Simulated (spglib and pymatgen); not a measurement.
```cif
data_Al6Hf6Pt6
_chemical_formula_sum 'Hf6 Al6 Pt6'
_space_group_name_H-M_alt 'P-62c'
_space_group_IT_number 190
_space_group_name_Hall 'P -6c -2c'
_cell_length_a 7.10597
_cell_length_b 7.10597
_cell_length_c 7.10873
_cell_angle_alpha 90.000
_cell_angle_beta 90.000
_cell_angle_gamma 120.000
loop_
_atom_site_label
_atom_site_type_symbol
_atom_site_symmetry_multiplicity
_atom_site_Wyckoff_symbol
_atom_site_fract_x
_atom_site_fract_y
_atom_site_fract_z
_atom_site_occupancy
Hf1 Hf 6 h 0.60801 0.02091 0.25000 1
Al1 Al 6 g 0.00000 0.25988 0.00000 1
Pt1 Pt 4 f 0.33333 0.66667 0.02977 1
Pt2 Pt 2 b 0.00000 0.00000 0.25000 1
```

Task: Do the factor-group analysis of the Γ-point phonons.

Result: Point group -6m2, 18 atoms in the primitive cell, 54 modes. Γ = 4A1' + 5A2' + 11E' + 4A1'' + 5A2'' + 7E''. Acoustic: E' + A2''. IR active: 10E' + 4A2''. Raman active: 4A1' + 10E' + 7E''. Silent: 5A2' + 4A1''. (Labels as in phonopy's character tables, standard setting.)

Task: Which tensor components does the point group allow?

Result: 
- Point group: -6m2
- Centre of inversion: no
- Chiral (Sohncke) group: no
- Spontaneous polarisation: forbidden
- Dielectric tensor: 2 independent; non-zero ε11, ε22, ε33
- Piezoelectric tensor: 1 independent; non-zero d11, d12, d26
- Elastic tensor: 5 independent; non-zero C11, C12, C13, C22, C23, C33, C44, C55, C66

(Cartesian frame: a along x, b in the xy plane; Voigt indices.)

Structure: Materials Project mp-571619, relaxed with DFT. Worked out with spglib and pymatgen to 0.01 Å.
